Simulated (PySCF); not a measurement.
SMILES Oc1ccc(C#C)cc1, GFN2-xTB optimised geometry.

```
15

C     -1.98    -2.83     0.00
C     -1.37    -1.80     0.00
C     -0.66    -0.58     0.00
C     -1.34     0.64     0.00
C     -0.64     1.83     0.00
C      0.75     1.82     0.00
O      1.48     2.97     0.00
C      1.44     0.61     0.00
C      0.74    -0.58     0.00
H     -2.51    -3.74     0.00
H     -2.42     0.65     0.00
H     -1.17     2.77     0.00
H      0.89     3.74     0.00
H      2.51     0.63     0.00
H      1.27    -1.52     0.00
```

Density from B3LYP/def2-TZVP (PySCF 2.14.0) at that geometry.

Minimum of the electron density along straight lines between bonded atoms, close to the bond critical point (lines longer than 1.1 times the sum of covalent radii, or with two minima, are not listed):

| bond | length / Å | ρ at the minimum / e bohr⁻³ | ∇²ρ there / e bohr⁻⁵ | position (fraction from the first atom) |
|---|---|---|---|---|
| C1–C2 | 1.201 | 0.422 | -1.23 | 0.48 |
| C2–C3 | 1.415 | 0.299 | -0.89 | 0.53 |
| C3–C4 | 1.394 | 0.318 | -0.94 | 0.50 |
| C4–C5 | 1.381 | 0.325 | -0.97 | 0.50 |
| C5–C6 | 1.391 | 0.323 | -0.97 | 0.48 |
| C6–O7 | 1.360 | 0.295 | -0.62 | 0.35 |
| C6–C8 | 1.393 | 0.323 | -0.97 | 0.52 |
| C3–C9 | 1.396 | 0.317 | -0.94 | 0.50 |
| C8–C9 | 1.378 | 0.327 | -0.98 | 0.50 |
| C1–H10 | 1.049 | 0.301 | -1.15 | 0.66 |
| C4–H11 | 1.080 | 0.290 | -1.05 | 0.65 |
| C5–H12 | 1.083 | 0.285 | -1.01 | 0.64 |
| O7–H13 | 0.964 | 0.360 | -2.44 | 0.80 |
| C8–H14 | 1.078 | 0.289 | -1.04 | 0.65 |
| C9–H15 | 1.080 | 0.291 | -1.05 | 0.65 |
